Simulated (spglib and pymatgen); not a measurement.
Space group Cmcm (No. 63); a = 4.368 Å, b = 42.947 Å, c = 4.383 Å, α = 90.00°, β = 90.00°, γ = 90.00°

```csv
atom,site,symmetry,x,y,z
Tm,4c,m2m,0.0000,0.0977,0.7500
Tm,4c,m2m,0.0000,0.6931,0.2500
Te,4c,m2m,0.0000,0.0418,0.2500
Te,4c,m2m,0.0000,0.4578,0.2500
Te,4c,m2m,0.0000,0.2500,0.2500
Te,4c,m2m,0.0000,0.1724,0.7500
Te,4c,m2m,0.0000,0.6201,0.2500
```

### Question
Decompose the zone-centre vibrations into irreducible representations and say which are IR or Raman active.

### Answer
Point group mmm, 14 atoms in the primitive cell, 42 modes. Γ = 7Ag + 7B1g + 7B3g + 7B1u + 7B2u + 7B3u. Acoustic: B1u + B2u + B3u. IR active: 6B1u + 6B2u + 6B3u. Raman active: 7Ag + 7B1g + 7B3g. Silent: none. (Labels as in phonopy's character tables, standard setting.)

Coordinates from mp-1104890 of the Materials Project (computed, not measured). Analysis: spglib and pymatgen, 0.01 Å.
